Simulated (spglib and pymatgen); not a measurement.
**Rb₂GeSe₃: one structure**

```cif
data_Ge4Rb8Se12
_chemical_formula_sum 'Rb8 Ge4 Se12'
_space_group_name_H-M_alt 'C2/m'
_space_group_IT_number 12
_space_group_name_Hall '-C 2y'
_cell_length_a 13.98977
_cell_length_b 7.20478
_cell_length_c 10.07046
_cell_angle_alpha 90.000
_cell_angle_beta 124.312
_cell_angle_gamma 90.000
loop_
_space_group_symop_operation_xyz
  'x, y, z'
  '-x, -y, -z'
  '-x, y, -z'
  'x, -y, z'
  'x+1/2, y+1/2, z'
  '-x+1/2, -y+1/2, -z'
  '-x+1/2, y+1/2, -z'
  'x+1/2, -y+1/2, z'
loop_
_atom_site_label
_atom_site_type_symbol
_atom_site_symmetry_multiplicity
_atom_site_Wyckoff_symbol
_atom_site_fract_x
_atom_site_fract_y
_atom_site_fract_z
_atom_site_occupancy
Rb1 Rb 4 i 0.31117 0.50000 0.18095 1
Rb2 Rb 4 i 0.08755 0.50000 0.37084 1
Ge1 Ge 4 i 0.11956 0.00000 0.18490 1
Se1 Se 4 i 0.29889 0.00000 0.22474 1
Se2 Se 4 g 0.00000 0.24824 0.00000 1
Se3 Se 4 i 0.11239 0.00000 0.40765 1
```

Q: Treat the ions as point charges Rb +1, Ge +4, Se -2: what are the Madelung potentials and the lattice sum per formula unit?

A: Ewald energy -126.11 eV per Rb2GeSe3 (-12167 kJ/mol). Potentials: Rb (4i at 0.311, 0.500, 0.181) -8.18 V, Rb (4i at 0.088, 0.500, 0.371) -8.59 V, Ge (4i) -30.41 V, Se (4i at 0.299, 0.000, 0.225) 17.76 V, Se (4g) 21.43 V, Se (4i at 0.112, 0.000, 0.408) 17.71 V (zero of potential: the cell average). This is the point-charge term alone, without repulsion, polarisation or covalency.

Structure: Materials Project mp-9794, relaxed with DFT. (spglib and pymatgen; tolerance 0.01 Å.)
